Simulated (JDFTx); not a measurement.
```json
{
  "surface": "ScAu(100), Au outermost, slab composition Sc2Au3",
  "bulk": "ScAu, Pm-3m, lattice of mp-11256 (not re-optimised)",
  "slab": "5 atoms in 5 planes, 1x1, 6.5 Å between the outermost planes",
  "in-plane cell": "3.390 × 3.390 Å, 11.50 Å²",
  "cell_height": "22.8 Å",
  "sampling": "6×6×1 k mesh, Fermi smearing 0.01 Ha, no spin polarisation"
}
```

Whether this polymorph is the ambient one wasn't checked. Neither spin polarisation nor a larger cell was tried.

Profiles through the double layer of this slab, charged, in CANDLE, water, 1 M NaCl; PBE, GBRV ultrasoft potentials, plane waves to 20/100 Ha, a modified build of JDFTx. z is the height above the outermost atoms, φ the plane-averaged electrostatic potential energy of an electron (zero in the bulk liquid), ρ_b the bound charge of solvent and ions, s the cavity shape function (0 in the solid, 1 in the liquid).

```
z (Å)  n (e/Å³)     s  φ (eV)  ρ_b (10⁻³ e/Å³)
-----  --------  ----  ------  ---------------
0.96     0.1382  0.00  -1.878            -0.07
1.42     0.0338  0.00  -0.910            -1.85
1.89     0.0084  0.01  -0.195            -5.76
2.35     0.0021  0.14  -0.048            -0.90
2.82     0.0005  0.42  -0.030             0.33
3.28     0.0001  0.72  -0.023             0.10
3.75     0.0000  0.94  -0.020             0.02
4.21     0.0000  1.00  -0.017             0.00
4.68     0.0000  1.00  -0.014             0.00
5.14     0.0000  1.00  -0.012            -0.01
5.61     0.0000  1.00  -0.011            -0.01
6.08     0.0000  1.00  -0.009            -0.01
6.54     0.0000  1.00  -0.008             0.00
7.01     0.0000  1.00  -0.007             0.00
7.47     0.0000  1.00  -0.006             0.00
7.94     0.0000  1.00  -0.005             0.00
```

Is the electrode positively or negatively charged, and roughly by how much?

Positively: σ = 6.1 μC/cm² per face. The liquid's bound charge is of the opposite sign overall, and far from the surface φ decays with the screening length (3.0 Å).
